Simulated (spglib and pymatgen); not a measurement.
Simulated powder pattern, Co Kα, λ = 1.79026 Å (kinematic, ideal powder, no thermal factors, no anomalous dispersion; the 14 strongest lines at most, above 1 %, up to 2θ = 90°):

```json
[
 {"2θ (°)": "24.67", "I/Imax (%)": "40"},
 {"2θ (°)": "35.17", "I/Imax (%)": "100"},
 {"2θ (°)": "43.43", "I/Imax (%)": "43"},
 {"2θ (°)": "50.59", "I/Imax (%)": "22"},
 {"2θ (°)": "57.07", "I/Imax (%)": "45"},
 {"2θ (°)": "63.10", "I/Imax (%)": "20"},
 {"2θ (°)": "74.35", "I/Imax (%)": "8.2"},
 {"2θ (°)": "79.71", "I/Imax (%)": "30"},
 {"2θ (°)": "84.99", "I/Imax (%)": "22"}
]
```

Pick the candidate that matches the pattern.
A) BP, F-43m (No. 216), a = b = c = 4.5321 Å, α = β = γ = 90.00°
B) TiB2, P6/mmm (No. 191), a = b = 3.0259 Å, c = 3.2288 Å, α = β = 90.00°, γ = 120.00°
C) BP, P6₃mc (No. 186), a = b = 3.1883 Å, c = 5.2901 Å, α = β = 90.00°, γ = 120.00°
D) SrB6, Pm-3m (No. 221), a = b = c = 4.1902 Å, α = β = γ = 90.00°

D, SrB6, Pm-3m (No. 221), a = b = c = 4.1902 Å, α = β = γ = 90.00°

Other candidates: BP, DFT-relaxed, Materials Project mp-1479; TiB2, DFT-relaxed, Materials Project mp-1145; BP, DFT-relaxed, Materials Project mp-1008559.

The structure is the DFT-relaxed one (GGA, GGA+U or r2SCAN) of Materials Project entry mp-242. By spglib and pymatgen, symprec 0.01 Å.
